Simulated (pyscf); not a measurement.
Single points on ωB97X-D3(BJ)/def2-SVP structures (PySCF, gas phase). MP2 and CC: frozen core, UHF for open shells. ΔMP2 is the change of the MP2 total energy from the triple- to the quadruple-zeta basis.

### Question
What is the homolytic dissociation enthalpy (298 K, CCSD(T)/def2-TZVPP + ΔMP2(QZVPP)) of the Al–S bond of H₂Al–SH (SMILES [AlH2][SH]), to AlH₂• + SH•?

### Answer
Al–S to AlH₂• + SH•: 96.8 kcal/mol. The radicals are drawn with the spin at the cut bond; how far it spreads was not checked. The CCSD(T) − MP2 part came from the unnamed code, without density fitting, on the same reference. Left out: the spin-orbit lowering of SH.
